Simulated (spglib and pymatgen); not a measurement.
LuVO$_{3}$: one structure

```cif
data_Lu4O12V4
_chemical_formula_sum 'Lu4 V4 O12'
_space_group_name_H-M_alt 'Pnma'
_space_group_IT_number 62
_space_group_name_Hall '-P 2ac 2n'
_cell_length_a 5.65867
_cell_length_b 7.59342
_cell_length_c 5.24198
_cell_angle_alpha 90.000
_cell_angle_beta 90.000
_cell_angle_gamma 90.000
loop_
_atom_site_label
_atom_site_type_symbol
_atom_site_symmetry_multiplicity
_atom_site_Wyckoff_symbol
_atom_site_fract_x
_atom_site_fract_y
_atom_site_fract_z
_atom_site_occupancy
Lu1 Lu 4 c 0.07131 0.25000 0.97709 1
V1 V 4 b 0.00000 0.00000 0.50000 1
O1 O 4 c 0.44548 0.25000 0.12963 1
O2 O 8 d 0.18611 0.56523 0.19034 1
```

Compute the powder pattern for neutron radiation (λ = 1.5401 Å).

Simulated powder pattern, neutron, λ = 1.5401 Å (kinematic, ideal powder, no thermal factors, coherent scattering alone; the 30 strongest lines at most, above 1 %, up to 2θ = 90°):

```
2θ (°)  I/Imax (%)          hkl
------  ----------  -----------
23.10           28        (101)
37.78           34        (102)
37.99           31        (211)
39.49           81        (031)
39.67           66        (112)
39.68          100        (220)
41.83           67        (022)
42.72           52        (131)
43.41           59        (221)
47.22           31        (202)
47.86           23        (040)
48.18           31        (230)
48.80           41        (212)
52.92           66        (311)
60.51           70        (123)
64.00           33        (331)
67.08           23        (133)
68.64           47        (401)
72.01           38        (332)
72.87           30  (251)+(341)
73.84           39  (303)+(233)
73.97           34        (152)
74.19           27        (104)
74.96           42        (060)
75.79           38        (143)
80.50           40  (252)+(342)
83.72           40        (351)
86.54           28        (153)
87.15           65        (432)
89.41           29        (511)
```

The structure is the DFT-relaxed one (GGA, GGA+U or r2SCAN) of Materials Project entry mp-755583. By spglib and pymatgen, symprec 0.01 Å.
